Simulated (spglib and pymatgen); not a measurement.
Nb$_{3}$SnS$_{6}$: a form to analyse

```yaml
crystal:
  lattice:
    - [5.85017, 0.00000, 0.00000]
    - [-2.92509, 5.06640, 0.00000]
    - [0.00000, 0.00000, 14.45336]
  atoms:
    - { symbol: Nb, position: [0.33333, 0.66667, 0.99893] }
    - { symbol: Nb, position: [0.66667, 0.33333, 0.49893] }
    - { symbol: Nb, position: [0.33333, 0.66667, 0.50107] }
    - { symbol: Nb, position: [0.66667, 0.33333, 0.00107] }
    - { symbol: Nb, position: [0.00000, 0.00000, 0.00000] }
    - { symbol: Nb, position: [0.00000, 0.00000, 0.50000] }
    - { symbol: Sn, position: [0.33333, 0.66667, 0.25000] }
    - { symbol: Sn, position: [0.66667, 0.33333, 0.75000] }
    - { symbol: S, position: [0.66755, 0.66728, 0.39225] }
    - { symbol: S, position: [0.00027, 0.66755, 0.89225] }
    - { symbol: S, position: [0.33272, 0.00027, 0.39225] }
    - { symbol: S, position: [0.33245, 0.33272, 0.89225] }
    - { symbol: S, position: [0.99973, 0.33245, 0.39225] }
    - { symbol: S, position: [0.66728, 0.99973, 0.89225] }
    - { symbol: S, position: [0.33272, 0.33245, 0.10775] }
    - { symbol: S, position: [0.33245, 0.99973, 0.60775] }
    - { symbol: S, position: [0.99973, 0.66728, 0.10775] }
    - { symbol: S, position: [0.66728, 0.66755, 0.60775] }
    - { symbol: S, position: [0.66755, 0.00027, 0.10775] }
    - { symbol: S, position: [0.00027, 0.33272, 0.60775] }
```

Task: Give the reciprocal lattice vectors (with 2π) and the volume of the Brillouin zone.

Result: rows in 1/Å:
```
1.0740  0.6201  0.0000
0.0000  1.2402  0.0000
0.0000  0.0000  0.4347
```

Zone volume 0.5790 Å⁻³.

Task: Reduce the Γ-centred 5×5×2 Monkhorst–Pack mesh by symmetry and time reversal: how many points are left?

Result: 10 of 50.

Task: Give a standard band path and its points in this reciprocal basis.

Result: One answer among several that fit: the path of Hinuma et al. (seekpath, lattice type hP2): Γ–M, M–K, K–Γ, Γ–A, A–L, L–H, H–A, L–M, H–K.

```
point      k1      k2      k3
-----  ------  ------  ------
Γ      0.0000  0.0000  0.0000
M      0.5000  0.0000  0.0000
K      0.3333  0.3333  0.0000
A      0.0000  0.0000  0.5000
L      0.5000  0.0000  0.5000
H      0.3333  0.3333  0.5000
```

Coordinates from mp-557640 of the Materials Project (computed, not measured). Worked out with spglib and pymatgen to 0.01 Å.
